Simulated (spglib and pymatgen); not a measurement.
```cif
data_Ca8Sn4
_chemical_formula_sum 'Ca8 Sn4'
_space_group_name_H-M_alt 'Pnma'
_space_group_IT_number 62
_space_group_name_Hall '-P 2ac 2n'
_cell_length_a 7.94401
_cell_length_b 5.06679
_cell_length_c 9.56026
_cell_angle_alpha 90.000
_cell_angle_beta 90.000
_cell_angle_gamma 90.000
loop_
_atom_site_label
_atom_site_type_symbol
_atom_site_symmetry_multiplicity
_atom_site_Wyckoff_symbol
_atom_site_fract_x
_atom_site_fract_y
_atom_site_fract_z
_atom_site_occupancy
Ca1 Ca 4 c 0.15653 0.25000 0.57036 1
Ca2 Ca 4 c 0.02268 0.25000 0.18285 1
Sn1 Sn 4 c 0.24953 0.75000 0.39071 1
```

Question: Describe the stacking of atomic layers parallel to (010) and the surface mesh of an ideal cut.

Answer: Surface mesh 7.944 Å × 9.560 Å, angle 90.0°, area 75.95 Å². The stacking repeats (up to a lateral shift) every 5.067 Å. Layers (atoms within 0.1 Å grouped), per mesh:

| layer | height (Å) | atoms | gap to next (Å) |
|---|---|---|---|
| 1 | 0.00 | Ca4 Sn2 | 2.53 |
| 2 | 2.53 | Ca4 Sn2 | 2.53 |

Structure: Materials Project mp-22735, relaxed with DFT. By spglib and pymatgen, symprec 0.01 Å.
